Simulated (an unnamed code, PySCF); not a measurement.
Dissociation curve of C2, singlet.

- RKS-PBE = restricted PBE/cc-pVTZ in the unnamed code
- RKS-TPSSh = restricted TPSSh/cc-pVTZ (PySCF)
- MRCISD+Q = FIC MRCISD+Q on CASSCF(8,8)/cc-pVTZ, frozen core in the unnamed code

Energies relative to the lowest point of each curve near equilibrium, in kJ/mol; the last columns give the difference from MRCISD+Q:

| R / Å | RKS-PBE | RKS-TPSSh | MRCISD+Q | RKS-PBE − MRCISD+Q | RKS-TPSSh − MRCISD+Q |
|---|---|---|---|---|---|
| 0.92 | 865.4 | 846.9 | 839.7 | 25.6 | 7.1 |
| 1.00 | 416.3 | 404.3 | 399.6 | 16.7 | 4.7 |
| 1.08 | 163.8 | 156.8 | 154.7 | 9.1 | 2.1 |
| 1.12 | 89.3 | 84.4 | 83.2 | 6.1 | 1.2 |
| 1.18 | 24.2 | 21.8 | 21.6 | 2.6 | 0.3 |
| 1.21 | 8.2 | 6.9 | 6.8 | 1.3 | 0.1 |
| 1.25 | 0.0 | 0.0 | 0.0 | 0.0 | 0.0 |
| 1.26 | 0.0 | 0.3 | 0.2 | -0.2 | 0.0 |
| 1.33 | 17.6 | 19.5 | 18.8 | -1.2 | 0.7 |
| 1.35 | 27.2 | 29.5 | 28.5 | -1.3 | 1.1 |
| 1.44 | 86.7 | 90.3 | 86.8 | -0.1 | 3.5 |
| 1.54 | 156.4 | 174.6 | 166.4 | -10.0 | 8.2 |
| 1.70 | 237.8 | 205.1 | 259.0 | -21.1 | -53.8 |
| 1.88 | 330.0 | 305.5 | 346.7 | -16.7 | -41.2 |
| 2.04 | 409.7 | 391.7 | 404.0 | 5.7 | -12.3 |
| 2.21 | 486.9 | 475.2 | 473.1 | 13.8 | 2.1 |
| 2.49 | 593.5 | 591.9 | 533.0 | 60.6 | 58.9 |
| 2.73 | 665.1 | 671.4 | 557.3 | 107.9 | 114.2 |
| 3.08 | 742.0 | 758.5 | 570.7 | 171.3 | 187.8 |
| 3.32 | 779.9 | 802.2 | — | — | — |
| 3.71 | 822.7 | 852.5 | — | — | — |
| 4.38 | 862.5 | 900.6 | — | — | — |
| 4.94 | 878.3 | 920.6 | — | — | — |

RKS-PBE is furthest from MRCISD+Q at 3.08 (171.3 kJ/mol, above); its mean absolute difference over the points is 24.8 kJ/mol.

RKS-TPSSh is furthest from MRCISD+Q at 3.08 (187.8 kJ/mol, above); its mean absolute difference over the points is 26.3 kJ/mol.

A dash means that the run gave no value there, or that the column was ended at a point which the program doubted or which failed a test of continuity chosen for this set; such a test can also cut sound points.

The restricted form behind RKS-PBE, RKS-TPSSh keeps the bonding electrons paired and can't separate into open-shell fragments. Also computed but left out beside MRCISD+Q, since their determinant holds another spin at the minimum (<S²> over 0.7 above the pure value): UHF, UKS-B3LYP, UKS-TPSSh, UCCSD, UCCSD(T), UCCSDT, UCCSDT(Q), UKS-PBE, UKS-B3LYP/6-31G*, UKS-M06-2X/6-31G*, UHF/6-31G*.
